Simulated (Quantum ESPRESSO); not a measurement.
# Dipole at the next field: 2H-TaOSe, 1 layer

**Set-up.** Quantum ESPRESSO 7.5, PBE, GBRV ultrasoft; sawtooth field along the normal with dipole correction, ions clamped, threshold 1e-9 Ry; cell area 8.952 Å².

```tsv
field (V/Å)	dipole (e Å a cell)
0	−0.01736
0.1	0.00485
0.2	0.02713
```

To predict: What is the dipole at 0.3 V/Å, and what electrostatic thickness 4πα/A follows from the rows?

By hand: The slope is (0.02713 − (−0.01736))/0.2 = 0.2225 e Å²/V, so 4πα/A = 180.95 × 0.2225/8.952 = 4.50 Å. Linear response gives p = −0.01736 + 0.2225 × (0.3) = 0.04938 e Å; a parabola through the three rows gives 0.04948.

**Check.** p = 0.04940 e Å. The line misses by 0.0 % of the induced dipole and the parabola by 0.1 %. The response is linear over this range.

Caveats: Electrons alone respond; local and semilocal functionals tend to overscreen.

Measured cost of this study's runs, whether or not they are used above (Quantum ESPRESSO's pw.x, SCF, PBE, TaSeO, 3 atoms, k-mesh 12×12×1, cutoff 40 Ry): 4 runs, 25 to 32 s each, on 4 MPI ranks of Arm Neoverse V2, shared host.

[Logs are printed without paths, hosts, clocks, repeated set-up lines and the standing remarks that a program may print on its own settings, such as how far it seeks lower states.]
